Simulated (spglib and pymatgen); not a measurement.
# Hg(IO₃)₂: a form to analyse

```cif
data_Hg2I4O12
_chemical_formula_sum 'Hg2 I4 O12'
_space_group_name_H-M_alt 'P21'
_space_group_IT_number 4
_space_group_name_Hall 'P 2yb'
_cell_length_a 5.77600
_cell_length_b 5.63619
_cell_length_c 8.98609
_cell_angle_alpha 90.000
_cell_angle_beta 103.050
_cell_angle_gamma 90.000
loop_
_space_group_symop_operation_xyz
  'x, y, z'
  '-x, y+1/2, -z'
loop_
_atom_site_label
_atom_site_type_symbol
_atom_site_symmetry_multiplicity
_atom_site_Wyckoff_symbol
_atom_site_fract_x
_atom_site_fract_y
_atom_site_fract_z
_atom_site_occupancy
Hg1 Hg 2 a 0.07630 0.24840 0.17310 1
I1 I 2 a 0.43050 0.76990 0.15090 1
I2 I 2 a 0.72780 0.23250 0.42760 1
O1 O 2 a 0.47780 0.42380 0.34310 1
O2 O 2 a 0.33490 0.99900 0.00840 1
O3 O 2 a 0.30340 0.91840 0.29690 1
O4 O 2 a 0.03230 0.93440 0.58160 1
O5 O 2 a 0.17160 0.58130 0.06750 1
O6 O 2 a 0.76510 0.07130 0.25650 1
```

Problem. Which lines does a powder of this crystal give with Fe Kα radiation (λ = 1.93735 Å)?

Solution. Simulated powder pattern, Fe Kα, λ = 1.93735 Å (kinematic, ideal powder, no thermal factors, no anomalous dispersion; the 30 strongest lines at most, above 1 %, up to 2θ = 90°):

```json
[
 {"2θ (°)": "12.71", "I/Imax (%)": "9.7", "hkl": "(001)"},
 {"2θ (°)": "21.02", "I/Imax (%)": "11", "hkl": "(-1 0 1)"},
 {"2θ (°)": "23.59", "I/Imax (%)": "32", "hkl": "(011)"},
 {"2θ (°)": "28.16", "I/Imax (%)": "14", "hkl": "(110)"},
 {"2θ (°)": "28.70", "I/Imax (%)": "16", "hkl": "(-1 0 2)"},
 {"2θ (°)": "29.03", "I/Imax (%)": "16", "hkl": "(-1 1 1)"},
 {"2θ (°)": "32.86", "I/Imax (%)": "100", "hkl": "(111)"},
 {"2θ (°)": "35.10", "I/Imax (%)": "88", "hkl": "(-1 1 2)"},
 {"2θ (°)": "36.06", "I/Imax (%)": "26", "hkl": "(102)"},
 {"2θ (°)": "38.78", "I/Imax (%)": "21", "hkl": "(003)"},
 {"2θ (°)": "39.39", "I/Imax (%)": "14", "hkl": "(-2 0 1)"},
 {"2θ (°)": "39.47", "I/Imax (%)": "8.6", "hkl": "(-1 0 3)"},
 {"2θ (°)": "40.21", "I/Imax (%)": "33", "hkl": "(020)"},
 {"2θ (°)": "41.47", "I/Imax (%)": "11", "hkl": "(112)"},
 {"2θ (°)": "45.26", "I/Imax (%)": "28", "hkl": "(210)"},
 {"2θ (°)": "47.57", "I/Imax (%)": "14", "hkl": "(-2 1 2)"},
 {"2θ (°)": "55.11", "I/Imax (%)": "17", "hkl": "(122)"},
 {"2θ (°)": "56.04", "I/Imax (%)": "12", "hkl": "(-1 1 4)"},
 {"2θ (°)": "56.69", "I/Imax (%)": "11", "hkl": "(014)"},
 {"2θ (°)": "57.09", "I/Imax (%)": "24", "hkl": "(023)"},
 {"2θ (°)": "57.55", "I/Imax (%)": "18", "hkl": "(-2 2 1)"},
 {"2θ (°)": "67.02", "I/Imax (%)": "8.2", "hkl": "(301)"},
 {"2θ (°)": "67.65", "I/Imax (%)": "17", "hkl": "(213)"},
 {"2θ (°)": "68.45", "I/Imax (%)": "14", "hkl": "(131)"},
 {"2θ (°)": "69.18", "I/Imax (%)": "5.9", "hkl": "(-1 1 5)"},
 {"2θ (°)": "69.79", "I/Imax (%)": "15", "hkl": "(-1 3 2)"},
 {"2θ (°)": "75.09", "I/Imax (%)": "5.6", "hkl": "(-3 2 1)"},
 {"2θ (°)": "76.63", "I/Imax (%)": "6.9", "hkl": "(230)"},
 {"2θ (°)": "81.13", "I/Imax (%)": "9.2", "hkl": "(321)"},
 {"2θ (°)": "87.43", "I/Imax (%)": "8.4", "hkl": "(-3 2 4)"}
]
```

Coordinates from mp-23407 of the Materials Project (computed, not measured). By spglib and pymatgen, symprec 0.01 Å.
